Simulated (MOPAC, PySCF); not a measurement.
C2H6N2O, SMILES `C(N)NC=O`, neutral singlet in the gas phase. 

Cartesian coordinates (Å):
```xyz
11

N     -1.2973     0.5800     1.0519
C     -0.7396    -0.3002     0.0324
N      0.6570    -0.5508     0.3120
C      1.6674    -0.0510    -0.4463
O      1.5339     0.5470    -1.4946
H     -2.3102     0.5749     0.9991
H     -0.9926     1.5347     0.8892
H     -1.2932    -1.2432     0.0654
H     -0.7712     0.0883    -0.9904
H      0.8859    -0.9121     1.2264
H      2.6597    -0.2676    -0.0028
```
Charge 0, spin multiplicity 1.

All levels are single points at this geometry (r2SCAN-D4/def2-TZVP); Pople sets use spherical d functions. Orbital energies aren't observables, and empty levels follow the basis.

```
level                          HOMO (eV)  LUMO (eV)  gap (eV)  dipole (D)  vertical IE, Delta-SCF (eV)
-----------------------------  ---------  ---------  --------  ----------  ---------------------------
PBE-D3(BJ)/def2-TZVP in PySCF      -5.67      -0.59      5.08        2.97                            –
r2SCAN-D4/def2-TZVP in PySCF       -5.99      -0.30      5.69        3.03                            –
B3LYP/3-21G in PySCF               -6.08       1.14      7.22        2.66                            –
B3LYP/6-311+G** in PySCF           -7.08      -0.25      6.83        3.02                            –
B3LYP/6-31G* in PySCF              -6.58       0.83      7.41        2.84                         9.06
M06-2X/6-31G* in PySCF             -8.41       2.13     10.54        2.84                            –
SVWN5/6-31G* in PySCF              -5.31      -0.24      5.07        2.88                            –
HF/STO-3G in PySCF                 -7.95       9.10     17.05        1.73                            –
PM3 in MOPAC                       -9.81       1.26     11.07        2.36                            –
```
